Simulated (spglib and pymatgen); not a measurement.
# AlSiTe3: a form to analyse

Space group P-31m (No. 162); a = 6.8893 Å, b = 6.8893 Å, c = 7.4173 Å, α = 90.00°, β = 90.00°, γ = 120.00°

```
atom  site  symmetry       x       y       z
----  ----  --------  ------  ------  ------
Al      2d       3.2  0.3333  0.6667  0.5000
Si      2e       3.m  0.0000  0.0000  0.3462
Te      6k       ..m  0.3535  0.3535  0.7387
```

### Question
Which lines does a powder of this crystal give with neutron radiation (λ = 1.5401 Å)?

### Answer
Simulated powder pattern, neutron, λ = 1.5401 Å (kinematic, ideal powder, no thermal factors, coherent scattering alone; the 30 strongest lines at most, above 1 %, up to 2θ = 90°):

| 2θ (°) | I/Imax (%) | hkl |
|---|---|---|
| 11.92 | 18 | (0001) |
| 23.97 | 22 | (0002) |
| 28.54 | 100 | (1 1 -2 1)+(2 -1 -1 1) |
| 35.53 | 31 | (1 1 -2 2)+(2 -1 -1 2) |
| 38.69 | 8.0 | (2 0 -2 2) |
| 45.09 | 37 | (2 -1 -1 3)+(1 1 -2 3) |
| 45.56 | 51 | (3 0 -3 0) |
| 47.27 | 7.9 | (3 0 -3 1) |
| 49.07 | 7.4 | (0004) |
| 52.13 | 29 | (3 0 -3 2) |
| 54.64 | 29 | (4 -2 -2 1)+(2 2 -4 1) |
| 55.06 | 11 | (3 -1 -2 3)+(2 1 -3 3) |
| 56.28 | 9.7 | (1 1 -2 4)+(2 -1 -1 4) |
| 59.07 | 12 | (4 -2 -2 2)+(2 2 -4 2) |
| 66.03 | 19 | (2 2 -4 3)+(4 -2 -2 3) |
| 68.11 | 7.3 | (3 1 -4 3)+(4 -1 -3 3) |
| 68.83 | 18 | (1 1 -2 5)+(2 -1 -1 5) |
| 69.19 | 24 | (3 0 -3 4) |
| 73.69 | 9.7 | (5 -2 -3 2)+(3 2 -5 2) |
| 73.81 | 34 | (4 1 -5 1)+(5 -1 -4 1) |
| 77.17 | 9.8 | (3 1 -4 4)+(4 -1 -3 4) |
| 77.64 | 15 | (4 1 -5 2)+(5 -1 -4 2) |
| 80.04 | 7.6 | (3 2 -5 3)+(5 -2 -3 3) |
| 80.72 | 7.0 | (3 0 -3 5) |
| 82.88 | 19 | (1 1 -2 6)+(2 -1 -1 6) |
| 83.89 | 25 | (5 -1 -4 3)+(4 1 -5 3) |
| 84.23 | 18 | (3 3 -6 0) |
| 85.36 | 7.4 | (5 0 -5 2) |
| 86.49 | 12 | (4 -2 -2 5)+(2 2 -4 5) |
| 89.18 | 11 | (6 -3 -3 2)+(3 3 -6 2) |

The structure is the DFT-relaxed one (GGA, GGA+U or r2SCAN) of Materials Project entry mp-31220. By spglib and pymatgen, symprec 0.01 Å.
